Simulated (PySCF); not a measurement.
The multiplicity is imposed and other spin states were not computed.

[Ag(H2O)(OH)] (charge 0, multiplicity 1)

Method: PBE-D3(BJ)/def2-TZVP // r2SCAN-D4/def2-SVP run with PySCF.

- HOMO: -4.72 eV
- dipole moment: 6.45 D
- HOMO–LUMO gap: 2.57 eV
- LUMO: -2.16 eV
- charge on the central atom (Mulliken): 0.25 e
- total energy: -299.1688 Ha
- cost: around 50 core-seconds (rough)

```xyz
6

Ag    -0.0795     0.2426     0.0546
O      0.3452     0.8773    -1.9875
H      1.2722     1.1242    -2.1176
H      0.1704     0.1826    -2.6386
O     -0.3627    -0.4302     1.8846
H     -1.0550     0.1262     2.2716
```
